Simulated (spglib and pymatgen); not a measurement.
This cell was written in a non-standard basis with a shifted origin.

```xyz
5
Lattice="-4.1788 0.0000 6.6218 2.0894 3.6189 -6.6218 -4.1788 0.0000 0.0000" Properties=species:S:1:pos:R:3 pbc="T T T"
Al    -3.5679     2.6104     0.6590
Al    -1.4785     1.4040    -1.2331
Si    -3.5679     2.6104    -1.8624
Si    -5.6573     1.4040     1.2883
Tb    -3.5679     0.1977     3.0239
```

Problem. Determine the space group and list the independent atoms.

Solution. Trigonal, point group -3m, Pearson symbol hP5; the primitive cell holds 5 atoms. Sites, in one of the equivalent choices of origin:

Space group P-3m1 (No. 164); a = 4.179 Å, b = 4.179 Å, c = 6.622 Å, α = 90.00°, β = 90.00°, γ = 120.00°

| atom | site | symmetry | x | y | z |
|---|---|---|---|---|---|
| Tb | 1a | -3m. | 0.0000 | 0.0000 | 0.0000 |
| Al | 2d | 3m. | 0.6667 | 0.3333 | 0.3571 |
| Si | 2d | 3m. | 0.3333 | 0.6667 | 0.2621 |

Structure: Materials Project mp-10436, relaxed with DFT. By spglib and pymatgen, symprec 0.01 Å.
